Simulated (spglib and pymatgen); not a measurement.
LaNdN2 in R-3m

Space group R-3m, hexagonal axes (No. 166); a = b = 3.694 Å, c = 18.133 Å, α = β = 90.00°, γ = 120.00°

```json
[
 {"atom": "La", "site": "3b", "symmetry": "-3m", "x": "0.0000", "y": "0.0000", "z": "0.5000"},
 {"atom": "Nd", "site": "3a", "symmetry": "-3m", "x": "0.0000", "y": "0.0000", "z": "0.0000"},
 {"atom": "N", "site": "6c", "symmetry": "3m", "x": "0.0000", "y": "0.0000", "z": "0.2514"}
]
```

The cell is strained by -2 % along [010]; perpendicular directions and fractional coordinates are kept.

Task: What space group results, and how do the sites split?

Result: Monoclinic, point group 2/m (order 4, from 12), Pearson symbol mS8. Sites in one of the equivalent settings:

Space group C2/m (No. 12); a = 6.399 Å, b = 3.620 Å, c = 6.410 Å, α = γ = 90.00°, β = 109.44°

```tsv
atom	site	symmetry	x	y	z
La	2d	2/m	0.0000	0.5000	0.5000
Nd	2a	2/m	0.0000	0.0000	0.0000
N	4i	m	0.2486	0.5000	0.2457
```

Structure: Materials Project mp-1222795, relaxed with DFT. By spglib and pymatgen, symprec 0.01 Å.
